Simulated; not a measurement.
Rows from a G0W0 calculation on TiO2 (I4/m) (G0W0 on LDA, plane waves, PAW; PAW set soft_1; 4×4×4 mesh, 783 empty bands, screening to 180 eV, PAW set soft_1 files), in eV. Spin-orbit coupling is left out.

```
row      Σx     Σc     Vxc     Z
  A  -25.17   4.44  -20.36  0.70
  B  -14.13  -6.81  -22.32  0.71
  C  -12.62  -6.47  -20.51  0.74
  D  -25.82   4.24  -21.26  0.71
  E  -25.21   4.61  -20.22  0.71
  F  -13.27  -7.34  -22.08  0.71
```

Which rows are filled states and which are empty ones, and how can one tell?

Filled: A, D and E. Empty: B, C and F. The sign of Σc tells: for a filled state bare exchange, which holds its interaction with itself, lies below Vxc (Σx − Vxc is -4.6 eV or lower here) and screening gives part back as a positive Σc. For an empty state Σx lies above Vxc (+7.9 eV or more) and the Coulomb hole leaves Σc negative.

Cost of the run (G0W0, LDA, TiO2, 12 atoms, k-mesh 4×4×4, cutoff 420 eV, 783 empty bands, screening cutoff 180 eV, contour deformation): 1.9 min of wall time on 1 × NVIDIA H100 80GB HBM3 (shared by up to 6 runs) with 3 threads of AMD EPYC 7R13 (Zen 3), shared host.

[Paths, hosts, dates, memory and timing lines, banners, echoed tables and standing remarks are left out of the program output.]

[Logs are printed without paths, hosts, clocks, repeated set-up lines and the standing remarks that a program may print on its own settings, such as how far it seeks lower states.]

[Runs of the session that timed out or met a known fault of the program may be left out.]

[Cells called generated may have been cut or substituted from an entry of the Crystallography Open Database or the Materials Project.]

[Hosts, paths, dates, database ids (printed as entryN), source tags and the programs' standing remarks are cut or masked in the printed files.]
